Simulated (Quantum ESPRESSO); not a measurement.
Rb₂LiSbF₆ (Fm-3m) under strain

```
CELL_PARAMETERS angstrom
      0.00000     4.37836     4.37836
      4.37836     0.00000     4.37836
      4.37836     4.37836     0.00000
ATOMIC_POSITIONS crystal
  Rb 0.75000 0.75000 0.75000
  Rb 0.25000 0.25000 0.25000
  Li 0.50000 0.50000 0.50000
  Sb 0.00000 0.00000 0.00000
  F  0.74637 0.25363 0.25363
  F  0.25363 0.74637 0.74637
  F  0.25363 0.74637 0.25363
  F  0.74637 0.25363 0.74637
  F  0.25363 0.25363 0.74637
  F  0.74637 0.74637 0.25363
```
The cell was made here from a computed Materials Project entry: atoms relaxed in the unchanged cell (PBE without dispersion, pw.x of a modified build of Quantum ESPRESSO, symmetry kept). The parent is Rb2LiSbF6 in Fm-3m; whether this form has been observed was not checked. Stability against distortions was not tested.

The last row's change in full: strained by +2 % along the cube axis and by -1 % across it, atoms relaxed (PBE, pw.x of Quantum ESPRESSO); the other rows go along the same path.

Method: field gradients by the PAW reconstruction of the field gradient on a scalar-relativistic PBE ground state (Quantum ESPRESSO, JTH datasets), 22.5 Ha, k-mesh 5×5×5 through Γ. Values are those of the named site's first atom. Cores are frozen. Against all-electron runs on small test molecules, this scheme's |Vzz| missed by +6 % on Li, −6 to +4 % (−29 % in KF) on F. Rb, Sb had no test against all-electron runs. Spin–orbit coupling is left out, a limit on Sb. Static lattice: thermal averaging is not included.

Unchanged cell: Vzz Rb (a.u.) = 0.000, Vzz Li (a.u.) = 0.000, Vzz Sb (a.u.) = 0.000, Vzz F1 (a.u.) = 0.641, Vzz F2 (a.u.) = 0.641.

Task: How do these values move along the path (axial strain (%): -2, +2)?

Result: 
| axial strain (%) | Vzz Rb (a.u.) | Vzz Li (a.u.) | Vzz Sb (a.u.) | Vzz F1 (a.u.) | Vzz F2 (a.u.) |
|---|---|---|---|---|---|
| -2 | -0.003 | -0.008 | 0.032 | 0.633 | 0.647 |
| 0 | 0.000 | 0.000 | 0.000 | 0.641 | 0.641 |
| +2 | 0.009 | 0.007 | -0.027 | 0.644 | 0.628 |

As single numbers, gradients under 0.02 a.u. lie near what cutoff and mesh leave (some 0.003 a.u. in our sweeps); these rows share cutoff and mesh counts, so their differences are steadier.
